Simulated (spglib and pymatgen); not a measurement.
## Tb(MnAl2)4: one structure

An unreduced description of a crystal follows.

```xyz
13
Lattice="-3.3304 -3.2234 -7.4673 5.6215 -6.7437 0.4039 -6.1984 0.4053 -2.5825" Properties=species:S:1:pos:R:3 pbc="T T T"
Al    -1.3402    -3.9085    -3.1905
Al    -2.3408    -1.5292    -2.0818
Al    -2.6574    -5.9377    -6.8991
Al    -3.4287    -2.5822    -4.5212
Al    -0.8210    -8.1408    -6.7672
Al     0.6762    -4.7015    -1.4175
Al    -0.8242    -6.1536    -4.7815
Al     1.1923    -6.9466    -3.0086
Mn    -3.1732    -5.2249    -4.3908
Mn    -4.8384    -6.8366    -8.1244
Mn    -7.6492    -3.4648    -8.3264
Mn    -5.9840    -1.8530    -4.5928
Tb    -4.5499    -3.6674    -7.0351
```

Q: Determine the space group and list the independent atoms.

A: Tetragonal, point group 4/mmm, Pearson symbol tI26; the primitive cell holds 13 atoms. Sites, in one of the equivalent choices of origin:

Space group I4/mmm (No. 139); a = b = 8.789 Å, c = 5.151 Å, α = β = γ = 90.00°

```tsv
atom	site	symmetry	x	y	z
Tb	2a	4/mmm	0.0000	0.0000	0.0000
Mn	8f	..2/m	0.2500	0.2500	0.2500
Al	8i	m2m.	0.0000	0.3367	0.0000
Al	8j	m2m.	0.0000	0.2252	0.5000
```

The structure is the DFT-relaxed one (GGA, GGA+U or r2SCAN) of Materials Project entry mp-1104796. (spglib and pymatgen; tolerance 0.01 Å.)
